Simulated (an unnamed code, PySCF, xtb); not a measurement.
Process, species as SMILES: CCCS + 2 C (CH4) -> 2 CC (C2H6) [ethane] + CS (CH4S)
Geometries: B3LYP-D3(BJ)/def2-TZVP minima from the unnamed code, one conformer each, not searched for the lowest.

Property: bond separation energy (0 K, with B3LYP-D3(BJ) harmonic zero-point energies from PySCF), in kcal/mol. Cores are frozen in the correlated levels unless marked. No spin-orbit coupling. No relativistic terms. CBS(X,Y): correlation extrapolated as X^-3; Hartree-Fock from the larger set. [CCSD(T)-MP2]/basis is that difference in the basis named.

```csv
level,program,bond separation energy (kcal/mol),minus last row
GFN1-xTB,xtb,5.9,-1.2
HF/cc-pV(D+d)Z,unnamed code,4.0,-3.1
HF/aug-cc-pV(T+d)Z,unnamed code,3.9,-3.2
RI-HF/cc-pV(Q+d)Z,unnamed code,3.9,-3.2
TPSSh/def2-TZVPD,PySCF,4.8,-2.3
CCSD/6-31G,unnamed code,6.9,-0.2
"RI-MP2/CBS(cc-pV(T+d)Z,cc-pV(Q+d)Z)+[CCSD(T)-MP2]/cc-pV(T+d)Z",unnamed code,7.1,0.0
```
